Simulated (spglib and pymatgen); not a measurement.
A powder of YbCdNi4 is cubic.

Simulated powder pattern, Cu Kα, λ = 1.54184 Å (kinematic, ideal powder, no thermal factors, no anomalous dispersion; the 18 strongest lines at most, above 1 %, up to 2θ = 90°):

```
2θ (°)  I/Imax (%)
------  ----------
22.30           11
25.80          2.8
36.81           59
43.46          100
45.50           18
58.24          3.1
59.90          1.5
66.31           21
70.91           30
78.32           22
82.67          2.6
89.83          9.6
```

Problem. Index the lines and give the lattice centring and cell parameters.

Solution. With 1/d² = (h² + k² + l²)/a², the values of sin²θ stand in the ratios 3 : 4 : 8 : 11 : 12 : 19 : 20 : 24 : 27 : 32 : 35 : 40. Centring F, a = b = c = 6.906 Å, α = β = γ = 90.00°. Lines: 22.30° (111), 25.80° (200), 36.81° (220), 43.46° (311), 45.50° (222), 58.24° (331), 59.90° (420), 66.31° (422), 70.91° (511)+(333), 78.32° (440), 82.67° (531), 89.83° (620). The structure behind the pattern has space group F-43m (No. 216); the lines alone need not fix it.

The structure is the DFT-relaxed one (GGA, GGA+U or r2SCAN) of Materials Project entry mp-1077738. Worked out with spglib and pymatgen to 0.01 Å.
